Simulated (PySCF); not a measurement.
Gas-phase reaction: SiBr2 + 4 H → SiH3Br + HBr

Energies from PySCF, thermal terms from the rigid-rotor harmonic-oscillator model, ideal gas at 1 bar. 'Table' is the NASA 1993 thermochemical table (part measured, part estimated). † marks an energy on the PBE0/def2-TZVP geometry and frequencies; other levels use their own. MP2 freezes the core. Open shells (unrestricted): H (multiplicity 2); the rest are closed-shell singlets. Br: all electrons, no relativistic terms. MP2 isn't extrapolated to the basis-set limit. The table's entry may be an old estimate for SiBr2, SiH3Br (not checked at source).

PBE0/def2-TZVP gives ΔH°(298 K) = -902.3 kJ.

Task: What does MP2/def2-SVP† give, and where does the table lie?

Result: MP2/def2-SVP†: -866.3 kJ. Table: -934.4 kJ.
